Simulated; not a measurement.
# Rb3LuO3 (C2/m): the host for defect calculations, part 2 of 4

Aim: the runs on the perfect crystal Rb3LuO3 (C2/m) that a defect calculation needs first.

Plane-wave PAW DFT, PBEsol; relaxation of the host's cell and atoms; PAW set soft_1 (the session's first sound run).

So far: The structure; Host cell relaxation.

## Step 3: Dielectric tensors of the host

The response to a uniform electric field gives the electronic dielectric tensor.

This step: plane-wave PAW DFPT, PBEsol; dielectric tensors, Born charges and zone-centre modes of the host; PAW set soft_1.

Contents of eps/input.yaml:

```yaml
crystal:
  lattice:
    - [3.7685535633, -6.0405140421, 0.0025294334]
    - [3.7685535633, 6.0405140421, 0.0025294334]
    - [-1.2083151574, 0.0, 6.9979479594]
  atoms:
    - { symbol: Rb, position: [0.2049276861, 0.7950723139, 0.5] }
    - { symbol: Rb, position: [0.2612321083, 0.7387678917, 0.0] }
    - { symbol: Rb, position: [0.6381772876, 0.6381772876, 0.3597591839] }
    - { symbol: Rb, position: [0.3618227124, 0.3618227124, 0.6402408161] }
    - { symbol: Rb, position: [0.7387678917, 0.2612321083, 0.0] }
    - { symbol: Rb, position: [0.7950723139, 0.2049276861, 0.5] }
    - { symbol: Lu, position: [0.8241476078, 0.8241476078, 0.8520246138] }
    - { symbol: Lu, position: [0.1758523922, 0.1758523922, 0.1479753862] }
    - { symbol: O, position: [0.5561700193, 0.8337524885, 0.7316255249] }
    - { symbol: O, position: [0.8973945131, 0.8973945131, 0.1550866525] }
    - { symbol: O, position: [0.1662475115, 0.4438299807, 0.2683744751] }
    - { symbol: O, position: [0.8337524885, 0.5561700193, 0.7316255249] }
    - { symbol: O, position: [0.1026054869, 0.1026054869, 0.8449133475] }
    - { symbol: O, position: [0.4438299807, 0.1662475115, 0.2683744751] }
basis:
  ecutwfc: 420
hamiltonian:
  xc: pbesol
  pseudopotentials: { kind: paw, paw: { folder: soft_1 }, xc_functional: pbe }
kpoints:
  mp_grid: { grid: [4, 4, 4] }
scf:
  occupations: { method: fixed }
  max_iter: 100
phonons:
  method: dfpt
  dielectric: true
  rigid_motions: translations
```

The run is started by

```sh
> dft run input.yaml --threads 4 --pin off --max-ram 15073MiB --backend cpu --events-out ev --progress --plain --runs-dir out
```

Numbers of over 12 decimals in the logs are rounded to 6 here.

What it wrote:

```text
[...]
Crystal: 14 atoms, lattice volume = 318.640 Å³
Basis set: ecut = 420 eV, 6233 PW (Γ), exchange–correlation on 96×96×96 points (8 copies of the dense FFT grid, shifted against one another)
Bands: 84, of which v1, the nominal top of the filled ones, is band 70 counted from 1 (69 counted from 0)
Symmetry: 4 space group operations
k-points: 36 of 64 (irreducible under 1 space group operation, time reversal used)
[...]
SCF iter   1: F=—  HF=-51909.693945 eV  |F-HF|=—  |Δ(HF+E_count)|=         —  Δρ=9.90e-2  dr2=2.96e1  ethr=3.10e-3  ⟨swp⟩=5.7  Hψ=10391  notcnv=0  defer=366
[...]
SCF iter  17: F=-51903.459184 eV  HF=-51903.459184 eV  |F-HF|=1.46e-11  |Δ(HF+E_count)|=  3.64e-11  Δρ=5.54e-8  dr2=9.97e-12  ethr=1.00e-12  ⟨swp⟩=20.6  Hψ=28152  notcnv=0
SCF 1 converged in 17 iterations: F = -51903.459184 eV  dr2 = 9.97e-12
[...]
NSCF: frozen V_eff on 3 k-points
[...]
DFPT response loops at q = (0, 0, 0) (fractional): preconditioner auto → Resta (q_TF=auto, 2.379 Å⁻¹)  ε∞=5.3 (no band partly filled); β = 1.00, the filter's whole step (`scf.mixing.beta` (0.50) is not read by the response loops at its default; [...]
DFPT response loops at Γ: preconditioner auto → Resta (q_TF=auto, 2.379 Å⁻¹)  ε∞=5.3 (no band partly filled); β = 1.00, the filter's whole step (`scf.mixing.beta` (0.50) is not read by the response loops at its default; [...]
── the response to a field inside a basis, on 4×4×4 k-points: an SCF that follows is theirs, and a resumed run solves both again ──
Bands: 71, of which v1, the nominal top of the filled ones, is band 70 counted from 1 (69 counted from 0)
k-points: 20 of 64
[...]
Eigensolver: Dense (20 Hₖ)
SCF iter   1: F=—  HF=-51903.257567 eV  |F-HF|=—  |Δ(HF+E_count)|=         —  Δρ=3.13e-4  dr2=9.08e-5  ethr=1.00e-1
[...]
SCF iter   6: F=-51903.257563 eV  HF=-51903.257563 eV  |F-HF|=8.56e-9  |Δ(HF+E_count)|=   9.85e-8  Δρ=2.42e-6  dr2=1.16e-8  ethr=2.15e-10
SCF 1 converged in 6 iterations: F = -51903.257563 eV  dr2 = 1.16e-8
[...]
SCF converged after 17 iterations
Free energy (F): -51903.459184 eV
[...]
Internal energy: -51903.459184 eV  (E = F + TS)
E sigma→0 (E₀):  -51903.459184 eV
Fermi energy:    5.920579 eV
[...]
--- Band table (eV; the first three rows and the last of 36) ---
[...]
[... further k-points left out ...]
--- Phonons (Γ-DFPT): 18 representative perturbations + reference (Σ response iterations 112) ---
  k mesh reduced under 1 symmetry operation, with k and −k counted as one. Each operation leaves every solved perturbation unchanged. A smaller set is not considered because the run solves the response to a homogeneous field
  ASR residual: 8.487e-5 → 0.000e0 eV/Å²; symmetrization residual: 6.214e-6 eV/Å²
  ASR residual per site (eV/Å²): 9.84e-6 1.95e-5 6.74e-6 6.74e-6 1.95e-5 9.84e-6 8.49e-5 8.49e-5 3.71e-5 3.46e-5 3.71e-5 3.71e-5 3.46e-5 3.71e-5
  Γ frequencies (cm⁻¹): 0.00 0.00 0.00 19.82 30.50 32.78 45.15 50.72 54.74 54.89 65.29 66.61 74.67 75.31 77.88 79.11 90.95 93.38 93.41 99.98 109.68 113.59 118.62 134.27 143.39 152.71 165.72 174.17 177.36 197.24 200.04 205.91 242.37 267.51 391.85 430.56 472.61 [...]
  ε∞ (high-frequency dielectric tensor):
        3.160242     0.000000     0.149228
        0.000000     3.082129     0.000000
        0.149228     0.000000     3.130104
  ε⁰ (static dielectric tensor: ions relaxed, cell fixed):
       10.873553     0.000000     0.815629
        0.000000    12.103969     0.000000
        0.815629     0.000000    11.470858
  ε⁰ − ε∞ (ionic part):
        7.713311     0.000000     0.666400
        0.000000     9.021840     0.000000
        0.666400     0.000000     8.340754
  softest optical mode at Γ: 19.82 cm⁻¹; the repairs (sum rule, projections) moved no ω² at Γ by more than (2.27 cm⁻¹)²
  Born effective charges Z* (e; rows j = field, columns β = displacement):
    site 0:
         1.10805    0.00000    0.06670
         0.00000    1.23218    0.00000
         0.03577    0.00000    1.26109
    site 1:
         1.20601   -0.00000   -0.10847
        -0.00000    1.13828    0.00000
        -0.06329    0.00000    1.11455
    site 2:
         1.35346   -0.00000   -0.10894
        -0.00000    1.01115    0.00000
        -0.09885    0.00000    1.18689
    site 3:
         1.35346   -0.00000   -0.10894
        -0.00000    1.01115    0.00000
        -0.09885    0.00000    1.18689
    site 4:
         1.20601   -0.00000   -0.10847
        -0.00000    1.13828    0.00000
        -0.06329    0.00000    1.11455
    site 5:
         1.10805    0.00000    0.06670
         0.00000    1.23218    0.00000
         0.03577    0.00000    1.26109
    site 6:
         2.39219    0.00000    0.86635
         0.00000    2.23452    0.00000
         0.82090    0.00000    2.30237
    site 7:
         2.39219    0.00000    0.86635
         0.00000    2.23452    0.00000
         0.82090    0.00000    2.30237
    site 8:
        -1.82451    0.49001   -0.27528
         0.42628   -2.27129    0.34758
        -0.26655    0.41979   -1.81488
    site 9:
        -2.41069   -0.00000   -0.16507
        -0.00000   -1.07356   -0.00000
        -0.16143   -0.00000   -2.23513
    site 10:
        -1.82451   -0.49001   -0.27528
[...]
site 11:
[...]
site 12:
[...]
site 13:
[...]
Z* charge neutrality: 2.194e-2 e pre-enforcement
  solved inside a basis spanned on kpoints, on 4×4×4 k-points, taken by the longest dipole's decay: ε∞ is read to err by 1.3e-2, Z* by 1.4e-1 e (field_mesh: kpoints solves on kpoints); Z* is corrected for what the basis lacks
  optical modes at Γ without the LO–TO term, one row a degenerate level:
      ω (cm⁻¹)  modes    IR ((D/Å)²/amu)
[...]
optical modes at Γ + LO–TO along q̂ = [1.0000, 0.0000, 0.0000]:
      ω (cm⁻¹)  modes    IR ((D/Å)²/amu)
[...]
optical modes at Γ + LO–TO along q̂ = [0.0000, 1.0000, 0.0000]:
      ω (cm⁻¹)  modes    IR ((D/Å)²/amu)
[...]
optical modes at Γ + LO–TO along q̂ = [0.0000, 0.0000, 1.0000]:
      ω (cm⁻¹)  modes    IR ((D/Å)²/amu)
[...]
205.91      1             0.0000
        229.69      1             5.8726
        242.37      1             2.6210
        267.51      1             0.0000
        391.85      1             0.0000
        470.76      1            28.0509
        488.84      1             0.0000
        491.47      1            24.4567
        493.13      1             0.0000
        505.99      1            29.1831
        570.58      1             7.6259
        585.98      1             0.0000
```

Elapsed: 28 min, on 4 threads of Arm Neoverse V1, shared host; peak memory 8.5 GiB.

The column dr2 measures how far the density is from self-consistency, as an energy; F and HF (Harris–Foulkes) agree once it is small.

Electronic dielectric tensor:

```
3.16 0.00 0.15
0.00 3.08 0.00
0.15 0.00 3.13
```

Static dielectric tensor:

```
10.87  0.00  0.82
 0.00 12.10  0.00
 0.82  0.00 11.47
```

The principal values of the electronic dielectric tensor are 3.00, 3.08 and 3.30. The principal values of the static dielectric tensor are 10.30, 12.04 and 12.10.

## Step 4: Primitive cell on a dense mesh

A dense mesh gives the host's converged energy, against which the supercell's sampling is tested.

This step: plane-wave PAW DFT, PBEsol; single point of the host's primitive cell on a dense mesh; PAW set soft_1.

dense/input.yaml, as its differences from eps/input.yaml of step 3:

```diff
@@ -22,2 +22,3 @@
   ecutwfc: 420
+  xc_grid: 2
 hamiltonian:
@@ -26,9 +27,5 @@
 kpoints:
-  mp_grid: { grid: [4, 4, 4] }
+  mp_grid: { grid: [5, 5, 4] }
 scf:
-  occupations: { method: fixed }
-  max_iter: 100
-phonons:
-  method: dfpt
-  dielectric: true
-  rigid_motions: translations
+  occupations: { method: fermi_dirac, width: 0.01 }
+  max_iter: 80
```

What it wrote:

```text
[...]
Crystal: 14 atoms, lattice volume = 318.640 Å³
Basis set: ecut = 420 eV, 6233 PW (Γ), exchange–correlation on 96×96×96 points (8 copies of the dense FFT grid, shifted against one another)
Bands: 84, of which v1, the nominal top of the filled ones, is band 70 counted from 1 (69 counted from 0)
Symmetry: 4 space group operations
[...]
k-points: 33 of 100
[...]
SCF iter   1: F=—  HF=-51909.693890 eV  |F-HF|=—  |Δ(HF+E_count)|=         —  Δρ=9.90e-2  dr2=2.96e1  ethr=3.10e-3  ⟨swp⟩=8.1  Hψ=12632  notcnv=0  defer=48
[...]
SCF iter   6: F=—  HF=-51903.456184 eV  |F-HF|=—  |Δ(HF+E_count)|=   1.65e-2  Δρ=1.29e-3  dr2=6.55e-3  ethr=4.67e-5  ⟨swp⟩=3.9  Hψ=5270  notcnv=0  defer=164
automatic band count: iteration 6 solves 81 bands in place of 84: the levels show a gap, and the empty bands left out lie too high to hold charge; the band table lists the bands solved (type scf.n_extra_bands for more)
SCF iter   7: F=—  HF=-51903.457586 eV  |F-HF|=—  |Δ(HF+E_count)|=   1.40e-3  Δρ=3.59e-4  dr2=7.42e-4  ethr=4.68e-6  ⟨swp⟩=3.3  Hψ=4743  notcnv=0  defer=164
[...]
SCF iter  11: F=-51903.459183 eV  HF=-51903.459183 eV  |F-HF|=5.24e-8  |Δ(HF+E_count)|=   1.39e-6  Δρ=7.14e-6  dr2=2.22e-7  ethr=2.28e-10  ⟨swp⟩=4.0  Hψ=8557  notcnv=0
SCF 1 converged in 11 iterations: F = -51903.459183 eV  dr2 = 2.22e-7
[...]
SCF converged after 11 iterations
Free energy (F): -51903.459183 eV
[...]
Internal energy: -51903.459183 eV  (E = F + TS)
E sigma→0 (E₀):  -51903.459183 eV
Fermi energy:    6.978674 eV
[...]
```

Run time: 19 s. Hardware: 4 threads; peak memory 1.2 GiB; 75 s of CPU time.

## Step 5: Self-consistent run

This step: plane-wave PAW DFT, PBEsol; single point of the defect-free supercell, a test of its k-points; PAW set soft_1.

System of this step: Rb3LuO3 (C2/m). Symmetry: C2/m, No. 12, monoclinic system. The conventional cell has a = 7.537 Å, b = 12.081 Å, c = 7.101 Å, α = 90.00°, β = 99.76°, γ = 90.00°. Nearest to Rb lie 4 O at 2.76 to 3.15 Å. Rb has 4 O at 2.86 to 3.10 Å nearest. Rb has 5 O at 2.63 to 3.10 Å and 1 Rb at 3.12 Å nearest. Lu has 4 O at 2.05 to 2.13 Å nearest. Nearest to O lie 1 Lu at 2.05 Å and 6 Rb at 2.76 to 3.15 Å. Nearest to O lie 2 Lu at 2.11 to 2.13 Å and 1 Rb at 2.63 Å. Farther neighbours and most contacts between anions are not listed.

Contents of pristine.sampling/input.yaml:

```yaml
crystal:
  lattice:
    - [7.5371071267, 0.0, 0.0050588668]
    - [0.0, 12.0810280843, 0.0]
    - [-1.2083151574, 0.0, 6.9979479594]
  atoms:
    - { symbol: Rb, position: [0.0, 0.7950723139, 0.5] }
    - { symbol: Rb, position: [0.5, 0.2950723139, 0.5] }
    - { symbol: Rb, position: [0.0, 0.7387678917, 0.0] }
    - { symbol: Rb, position: [0.5, 0.2387678917, 0.0] }
    - { symbol: Rb, position: [0.1381772876, 0.5, 0.3597591839] }
    - { symbol: Rb, position: [0.6381772876, 0.0, 0.3597591839] }
    - { symbol: Rb, position: [0.3618227124, 0.0, 0.6402408161] }
    - { symbol: Rb, position: [0.8618227124, 0.5, 0.6402408161] }
    - { symbol: Rb, position: [0.0, 0.2612321083, 0.0] }
    - { symbol: Rb, position: [0.5, 0.7612321083, 0.0] }
    - { symbol: Rb, position: [0.0, 0.2049276861, 0.5] }
    - { symbol: Rb, position: [0.5, 0.7049276861, 0.5] }
    - { symbol: Lu, position: [0.3241476078, 0.5, 0.8520246138] }
    - { symbol: Lu, position: [0.8241476078, 0.0, 0.8520246138] }
    - { symbol: Lu, position: [0.1758523922, 0.0, 0.1479753862] }
    - { symbol: Lu, position: [0.6758523922, 0.5, 0.1479753862] }
    - { symbol: O, position: [0.1949612539, 0.6387912346, 0.7316255249] }
    - { symbol: O, position: [0.6949612539, 0.1387912346, 0.7316255249] }
    - { symbol: O, position: [0.3973945131, 0.5, 0.1550866525] }
    - { symbol: O, position: [0.8973945131, 0.0, 0.1550866525] }
    - { symbol: O, position: [0.3050387461, 0.1387912346, 0.2683744751] }
    - { symbol: O, position: [0.8050387461, 0.6387912346, 0.2683744751] }
    - { symbol: O, position: [0.1949612539, 0.3612087654, 0.7316255249] }
    - { symbol: O, position: [0.6949612539, 0.8612087654, 0.7316255249] }
    - { symbol: O, position: [0.1026054869, 0.0, 0.8449133475] }
    - { symbol: O, position: [0.6026054869, 0.5, 0.8449133475] }
    - { symbol: O, position: [0.3050387461, 0.8612087654, 0.2683744751] }
    - { symbol: O, position: [0.8050387461, 0.3612087654, 0.2683744751] }
basis:
  ecutwfc: 420
  xc_grid: 2
hamiltonian:
  xc: pbesol
  pseudopotentials: { kind: paw, paw: { folder: soft_1 }, xc_functional: pbe }
kpoints:
  mp_grid: { grid: [1, 1, 1], shift: [0.25, 0.25, 0.25] }
scf:
  occupations: { method: fermi_dirac, width: 0.01 }
  max_iter: 80
```

What it wrote:

```text
[...]
Crystal: 28 atoms, lattice volume = 637.279 Å³
Basis set: ecut = 420 eV, 12453 PW (Γ), exchange–correlation on 108×162×96 points (8 copies of the dense FFT grid, shifted against one another)
Bands: 168, of which v1, the nominal top of the filled ones, is band 140 counted from 1 (139 counted from 0)
Symmetry: 4 space group operations
k-points: 1
[...]
SCF iter   1: F=—  HF=-103819.355640 eV  |F-HF|=—  |Δ(HF+E_count)|=         —  Δρ=9.89e-2  dr2=5.90e1  ethr=3.10e-3  ⟨swp⟩=8.0  Hψ=745  notcnv=0  defer=3
[...]
SCF iter  12: F=-103806.912147 eV  HF=-103806.912147 eV  |F-HF|=9.36e-8  |Δ(HF+E_count)|=   5.15e-7  Δρ=2.76e-6  dr2=1.08e-7  ethr=2.28e-10  ⟨swp⟩=4.0  Hψ=449  notcnv=0
SCF 1 converged in 12 iterations: F = -103806.912147 eV  dr2 = 1.08e-7
[...]
SCF converged after 12 iterations
Free energy (F): -103806.912147 eV
[...]
Internal energy: -103806.912147 eV  (E = F + TS)
E sigma→0 (E₀):  -103806.912147 eV
Fermi energy:    7.404102 eV
[...]
```

The job ended after 3.5 s (4 threads; peak memory 0.87 GiB).

Numbers from this step:

```yaml
energy_over_dense_mesh: 2.22e-4 eV/atom
```

(Part 2 of 4 ends here.)

[Logs are printed without paths, hosts, clocks, repeated set-up lines and the standing remarks that a program may print on its own settings, such as how far it seeks lower states.]

[Hosts, paths, dates, database ids (printed as entryN), source tags and the programs' standing remarks are cut or masked in the printed files.]

[Runs of the host that timed out are not shown.]

[For some hosts the program warned that the k-mesh of the response run may be too coarse for force constants and the static dielectric constant; such warnings are not always shown.]
